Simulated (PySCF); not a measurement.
Gas-phase reaction: C2HF + 2 HF → CH3CF3

Energies from PySCF (xtb for GFN2), thermal terms from the rigid-rotor harmonic-oscillator model, ideal gas at 1 bar. † marks an energy on the PBE0/def2-TZVP geometry and frequencies; other levels use their own. MP2 and CCSD(T) freeze the core. 6-31G* has spherical d functions here. All species are closed-shell singlets. B3LYP is the form with VWN-RPA correlation. MP2 isn't extrapolated to the basis-set limit. CCSD(T) isn't extrapolated to the basis-set limit.

```json
[
 {"level": "B3LYP/def2-TZVP†", "ΔH°(298 K), kJ": "(withheld)"},
 {"level": "CCSD(T)/def2-SVP†", "ΔH°(298 K), kJ": "-366"},
 {"level": "GFN2-xTB", "ΔH°(298 K), kJ": "-371"},
 {"level": "HF/6-31G*", "ΔH°(298 K), kJ": "-431"},
 {"level": "MP2/def2-SVP†", "ΔH°(298 K), kJ": "-358"},
 {"level": "MP2/def2-TZVPP†", "ΔH°(298 K), kJ": "(withheld)"},
 {"level": "PBE/def2-TZVP†", "ΔH°(298 K), kJ": "-343"},
 {"level": "PBE0/def2-QZVP†", "ΔH°(298 K), kJ": "(withheld)"},
 {"level": "ωB97M-V/def2-TZVP†", "ΔH°(298 K), kJ": "(withheld)"}
]
```

Q: Some entries are withheld; supply them.

A: 
- B3LYP/def2-TZVP†, ΔH°(298 K), kJ: -325
- MP2/def2-TZVPP†, ΔH°(298 K), kJ: -309
- PBE0/def2-QZVP†, ΔH°(298 K), kJ: -346
- ωB97M-V/def2-TZVP†, ΔH°(298 K), kJ: -354
